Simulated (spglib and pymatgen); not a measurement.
```yaml
crystal:
  lattice:
    - [5.96672, 0.00000, 0.00000]
    - [-2.98336, 5.16733, 0.00000]
    - [0.00000, 0.00000, 14.64001]
  atoms:
    - { symbol: Ba, position: [0.66667, 0.33333, 0.09537] }
    - { symbol: Ba, position: [0.33333, 0.66667, 0.90463] }
    - { symbol: Ba, position: [0.33333, 0.66667, 0.59537] }
    - { symbol: Ba, position: [0.66667, 0.33333, 0.40463] }
    - { symbol: Ba, position: [0.00000, 0.00000, 0.75000] }
    - { symbol: Ba, position: [0.00000, 0.00000, 0.25000] }
    - { symbol: Tb, position: [0.00000, 0.00000, 0.00000] }
    - { symbol: Tb, position: [0.00000, 0.00000, 0.50000] }
    - { symbol: Ru, position: [0.66667, 0.33333, 0.83543] }
    - { symbol: Ru, position: [0.33333, 0.66667, 0.16457] }
    - { symbol: Ru, position: [0.33333, 0.66667, 0.33543] }
    - { symbol: Ru, position: [0.66667, 0.33333, 0.66457] }
    - { symbol: O, position: [0.82355, 0.64710, 0.58866] }
    - { symbol: O, position: [0.17645, 0.35290, 0.41134] }
    - { symbol: O, position: [0.17645, 0.82355, 0.08866] }
    - { symbol: O, position: [0.82355, 0.17645, 0.91134] }
    - { symbol: O, position: [0.35290, 0.17645, 0.58866] }
    - { symbol: O, position: [0.64710, 0.82355, 0.41134] }
    - { symbol: O, position: [0.17645, 0.35290, 0.08866] }
    - { symbol: O, position: [0.82355, 0.64710, 0.91134] }
    - { symbol: O, position: [0.82355, 0.17645, 0.58866] }
    - { symbol: O, position: [0.17645, 0.82355, 0.41134] }
    - { symbol: O, position: [0.64710, 0.82355, 0.08866] }
    - { symbol: O, position: [0.35290, 0.17645, 0.91134] }
    - { symbol: O, position: [0.98048, 0.49024, 0.75000] }
    - { symbol: O, position: [0.01952, 0.50976, 0.25000] }
    - { symbol: O, position: [0.49024, 0.98048, 0.25000] }
    - { symbol: O, position: [0.50976, 0.01952, 0.75000] }
    - { symbol: O, position: [0.50976, 0.49024, 0.75000] }
    - { symbol: O, position: [0.49024, 0.50976, 0.25000] }
```

**Question.** Give it as an XYZ file.

**Answer.** 
```xyz
30
Lattice="5.9667 0.0000 0.0000 -2.9834 5.1673 0.0000 0.0000 0.0000 14.6400" Properties=species:S:1:pos:R:3 pbc="T T T"
Ba     2.9834     1.7224     1.3962
Ba     0.0000     3.4449    13.2438
Ba     0.0000     3.4449     8.7162
Ba     2.9834     1.7224     5.9238
Ba     0.0000     0.0000    10.9800
Ba     0.0000     0.0000     3.6600
Tb     0.0000     0.0000     0.0000
Tb     0.0000     0.0000     7.3200
Ru     2.9834     1.7224    12.2307
Ru     0.0000     3.4449     2.4093
Ru     0.0000     3.4449     4.9107
Ru     2.9834     1.7224     9.7293
O      2.9834     3.3438     8.6180
O      0.0000     1.8236     6.0220
O     -1.4041     4.2556     1.2980
O      4.3875     0.9118    13.3420
O      1.5792     0.9118     8.6180
O      1.4041     4.2556     6.0220
O      0.0000     1.8236     1.2980
O      2.9834     3.3438    13.3420
O      4.3875     0.9118     8.6180
O     -1.4041     4.2556     6.0220
O      1.4041     4.2556     1.2980
O      1.5792     0.9118    13.3420
O      4.3877     2.5332    10.9800
O     -1.4043     2.6341     3.6600
O      0.0000     5.0665     3.6600
O      2.9834     0.1009    10.9800
O      1.5790     2.5332    10.9800
O      1.4043     2.6341     3.6600
```

The structure is the DFT-relaxed one (GGA, GGA+U or r2SCAN) of Materials Project entry mp-6345. (spglib and pymatgen; tolerance 0.01 Å.)
